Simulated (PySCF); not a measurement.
In(F)(NH2)2, SMILES [NH2][In]([NH2])[F] (H₄FInN₂), PBE0/def2-SVP optimised geometry.

```
8

In    -0.07    -0.26     0.00
F     -0.83    -2.02     0.46
N     -1.45     1.22     0.00
H     -2.40     0.90    -0.19
H     -1.26     2.02    -0.60
N      1.95    -0.26     0.00
H      2.40     0.42    -0.60
H      2.36    -1.17    -0.19
```

Density from PBE0/def2-TZVP, def2 effective core potentials past Kr in PySCF 2.14.0 at that geometry. The core electrons that the potentials of In replace are not part of the density.

Minimum of the electron density along straight lines between bonded atoms, close to the bond critical point (lines longer than 1.1 times the sum of covalent radii, or with two minima, are not listed):

| bond | length / Å | ρ at the minimum / e bohr⁻³ | ∇²ρ there / e bohr⁻⁵ | position (fraction from the first atom) |
|---|---|---|---|---|
| In1–F2 | 1.969 | 0.108 | 0.57 | 0.52 |
| In1–N3 | 2.023 | 0.116 | 0.38 | 0.52 |
| N3–H4 | 1.018 | 0.330 | -1.57 | 0.74 |
| N3–H5 | 1.017 | 0.330 | -1.56 | 0.73 |
| In1–N6 | 2.023 | 0.116 | 0.38 | 0.52 |
| N6–H7 | 1.017 | 0.331 | -1.56 | 0.73 |
| N6–H8 | 1.018 | 0.330 | -1.57 | 0.74 |
